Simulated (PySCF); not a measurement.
Gas-phase reaction: H3SiOH + 3 SiO ⇌ 3 Si + Si(OH)4

Method: PySCF energies plus ideal-gas RRHO corrections (1 bar). † marks an energy on the PBE0/def2-TZVP geometry and frequencies; other levels use their own. MP2 freezes the core. 6-31G* has spherical d functions here. Open shells (unrestricted): Si (multiplicity 3, electronic degeneracy 9); the rest are closed-shell singlets. Spin-orbit splitting is ignored; it lowers the true energy and changes the entropy of Si. B3LYP is the form with VWN-RPA correlation. H3SiOH: computed as isolated molecules; such fragments, hydroxides, amides, oligomers or adducts are transient or little studied in the gas. MP2 isn't extrapolated to the basis-set limit; its ΔH°(298 K) is 564.9 kJ in def2-SVP and 594.2 kJ in def2-TZVPP. The harmonic model lacks anharmonicity and excited electronic states, which grow with temperature; levels with a mode under 35 cm⁻¹ are left out. Internal rotation in H3SiOH, Si(OH)4 is treated as a harmonic vibration of one conformer, which makes the entropy rough.

ΔH° and ΔS° at 298 K: B3LYP/6-31G* 606 kJ, -58 J/K; B3LYP/def2-TZVP† 609 kJ, -57 J/K; MP2/def2-SVP† 565 kJ, -57 J/K; PBE0/def2-QZVP† 525 kJ, -57 J/K.

Q: With the heat capacities included, give log10 K (1 bar) at 500, 600, 800, 1800, 2500 K from B3LYP/6-31G*, B3LYP/def2-TZVP†, MP2/def2-SVP†, PBE0/def2-QZVP†.

A: 
| T (K) | B3LYP/6-31G* | B3LYP/def2-TZVP† | MP2/def2-SVP† | PBE0/def2-QZVP† |
|---|---|---|---|---|
| 500 | -66.1 | -66.4 | -61.8 | -57.6 |
| 600 | -55.4 | -55.6 | -51.8 | -48.4 |
| 800 | -42.0 | -42.2 | -39.3 | -36.7 |
| 1800 | -19.3 | -19.3 | -18.0 | -16.9 |
| 2500 | -14.0 | -14.0 | -13.1 | -12.3 |
